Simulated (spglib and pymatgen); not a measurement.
**B$_{2}$O$_{3}$ in Cmc2₁**

Space group Cmc2₁ (No. 36); a = 7.8173 Å, b = 4.6185 Å, c = 4.1334 Å, α = β = γ = 90.00°

```tsv
atom	site	symmetry	x	y	z
B	8b	1	0.3350	0.3406	0.4322
O	4a	m..	0.0000	0.2451	0.9998
O	8b	1	0.2908	0.3697	0.0816
```

All B atoms are moved by 0.15 Å along [111], the rest is kept.

Question: What space group results, and how do the sites split?

Answer: Triclinic, point group 1 (order 1, from 4), Pearson symbol aP10. Sites in one of the equivalent settings:

Space group P1 (No. 1); a = 4.1334 Å, b = c = 4.5398 Å, α = 118.85°, β = γ = 90.00°

| atom | site | symmetry | x | y | z |
|---|---|---|---|---|---|
| B | 1a | 1 | 0.4472 | 0.9644 | 0.3244 |
| B | 1a | 1 | 0.9472 | 0.9755 | 0.6756 |
| B | 1a | 1 | 0.4472 | 0.2944 | 0.9944 |
| B | 1a | 1 | 0.9472 | 0.6455 | 0.0056 |
| O | 1a | 1 | 0.4998 | 0.2451 | 0.2451 |
| O | 1a | 1 | 0.9998 | 0.7549 | 0.7549 |
| O | 1a | 1 | 0.5816 | 0.0789 | 0.6605 |
| O | 1a | 1 | 0.0816 | 0.9211 | 0.3395 |
| O | 1a | 1 | 0.5816 | 0.6605 | 0.0789 |
| O | 1a | 1 | 0.0816 | 0.3395 | 0.9211 |

Coordinates from mp-717 of the Materials Project (computed, not measured). Worked out with spglib and pymatgen to 0.01 Å.
